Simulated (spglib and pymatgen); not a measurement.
**SiRh2 structure problem**

The cell below is in an arbitrary setting: basis, origin, orientation and order of atoms are not standard.

```
SiRh2
1.0
   -5.45744     0.00000     0.00000
   -5.45744     3.92590     0.00000
    5.45744     3.92590    -7.37608
Rh Si
8 4
Direct
  0.45425   0.29574   0.97438
  0.73977   0.40298   0.86714
  0.61894   0.02944   0.24068
  0.68585   0.40298   0.36714
  0.30084   0.02944   0.74068
  0.52116   0.66928   0.10084
  0.83926   0.66928   0.60084
  0.40033   0.29574   0.47438
  0.25582   0.99310   0.27702
  0.80932   0.99310   0.77702
  0.33078   0.70562   0.56450
  0.88428   0.70562   0.06450
```

Task: Reduce this cell to its standard setting and name the space group.

Result: Orthorhombic, point group mmm, Pearson symbol oP12; the primitive cell holds 12 atoms. Sites, in one of the equivalent choices of origin:

Space group Pnma (No. 62); a = 5.4574 Å, b = 3.9259 Å, c = 7.3761 Å, α = β = γ = 90.00°

```csv
atom,site,symmetry,x,y,z
Si,4c,.m.,0.2232,0.7500,0.3937
Rh,4c,.m.,0.4730,0.2500,0.1964
Rh,4c,.m.,0.1591,0.7500,0.0699
```

Structure: Materials Project mp-20418, relaxed with DFT. Worked out with spglib and pymatgen to 0.01 Å.
